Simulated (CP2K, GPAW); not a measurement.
A CP2K input for a self-consistent single point of BC7 (P1, 8 atoms in the cell) (DFT PBEsol, GPW, DZVP-MOLOPT-SR-GTH basis, GTH-PBE potentials (GTH_POTENTIALS)):

```
&GLOBAL
  PROJECT bc7
  RUN_TYPE ENERGY_FORCE
  PRINT_LEVEL MEDIUM
&END GLOBAL
&FORCE_EVAL
  METHOD Quickstep
  STRESS_TENSOR ANALYTICAL
  &DFT
    BASIS_SET_FILE_NAME BASIS_MOLOPT
    POTENTIAL_FILE_NAME GTH_POTENTIALS
    &QS
      METHOD GPW
      EPS_DEFAULT 1E-10
    &END QS
    &MGRID
      CUTOFF 400
      REL_CUTOFF 40
      NGRIDS 4
    &END MGRID
    &SCF
      SCF_GUESS ATOMIC
      EPS_SCF 1E-7
      MAX_SCF 100
      ADDED_MOS 6
      &DIAGONALIZATION
        ALGORITHM STANDARD
      &END DIAGONALIZATION
      &MIXING
        METHOD BROYDEN_MIXING
        ALPHA 0.2
        NBUFFER 12
      &END MIXING
      &SMEAR ON
        METHOD GAUSSIAN
        SIGMA [eV] 0.2
      &END SMEAR
    &END SCF
    &KPOINTS
      SCHEME MONKHORST-PACK 10 10 3
      GAMMA_CENTERED T
    &END KPOINTS
    &XC
      &XC_FUNCTIONAL
        &PBE
          PARAMETRIZATION PBESOL
        &END PBE
      &END XC_FUNCTIONAL
    &END XC
    &PRINT
      &MO
        EIGENVALUES T
        OCCUPATION_NUMBERS T
        NDIGITS 8
        FILENAME mo
        &EACH
          QS_SCF 0
        &END EACH
        ADD_LAST NUMERIC
      &END MO
      &MULLIKEN ON
      &END MULLIKEN
    &END PRINT
  &END DFT
  &SUBSYS
    &CELL
      A 2.48510400 0.00000000 0.00000000
      B -1.24255200 2.15216300 0.00000000
      C 0.00000000 0.00000000 8.35182500
      PERIODIC XYZ
    &END CELL
    &COORD
      SCALED
      B        0.00396600    -0.00342600     0.32215300
      C        0.00285000     0.00147600     0.51107800
      C        0.33352400     0.65932200    -0.00247600
      C        0.34312800     0.67500000     0.81951900
      C        0.66444100     0.33840500     0.75349100
      C        0.64238400     0.31643800     0.57264900
      C        0.67393700     0.32818800     0.06596700
      C        0.66910400     0.35126400     0.24009000
    &END COORD
    &KIND B
      BASIS_SET DZVP-MOLOPT-SR-GTH
      POTENTIAL GTH-PBE-q3
    &END KIND
    &KIND C
      BASIS_SET DZVP-MOLOPT-SR-GTH
      POTENTIAL GTH-PBE-q4
    &END KIND
  &END SUBSYS
  &PRINT
    &FORCES ON
    &END FORCES
    &STRESS_TENSOR ON
    &END STRESS_TENSOR
  &END PRINT
&END FORCE_EVAL
```

### Question
Translate this input to GPAW.

### Answer
One input that does it (others would too):

```python
from ase import Atoms
from ase.units import GPa
from gpaw import GPAW

atoms = Atoms(['B', 'C', 'C', 'C', 'C', 'C', 'C', 'C'],
              cell=[[2.485104, 0.000000, 0.000000],
                    [-1.242552, 2.152163, 0.000000],
                    [0.000000, 0.000000, 8.351825]],
              scaled_positions=[[0.003966, -0.003426, 0.322153],
                                [0.002850, 0.001476, 0.511078],
                                [0.333524, 0.659322, -0.002476],
                                [0.343128, 0.675000, 0.819519],
                                [0.664441, 0.338405, 0.753491],
                                [0.642384, 0.316438, 0.572649],
                                [0.673937, 0.328188, 0.065967],
                                [0.669104, 0.351264, 0.240090]],
              pbc=True)

calc = GPAW(mode={'name': 'pw', 'ecut': 950},
            xc='PBEsol',
            kpts={'size': (10, 10, 3), 'gamma': True},
            occupations={'name': 'methfessel-paxton', 'width': 0.2, 'order': 0},
            nbands=-12,
            convergence={'density': 1e-05, 'energy': 1e-05},
            symmetry={'symmorphic': False, 'tolerance': 0.0005},
            maxiter=100,
            txt='-')

atoms.calc = calc

energy = atoms.get_potential_energy()
print('Energy (eV):', round(energy, 6))
forces = atoms.get_forces()
print('Forces (eV/Ang):')
print(forces.round(5))
stress = atoms.get_stress()
print('Stress (GPa, Voigt):', (stress / GPa).round(4))
```

Basis settings and potentials, where a program has them, do not carry over. This input uses DFT PBEsol, plane waves, GPAW PAW datasets PBEsol (made by gpaw-setup).

The starting cell comes from a database of computed structures (which also holds hypothetical and non-ambient phases and stackings), without a prior relaxation at this level. Its atoms were displaced at random from the sites of space group no. 156. For this run, on top of that: lattice scaled by 0.98.
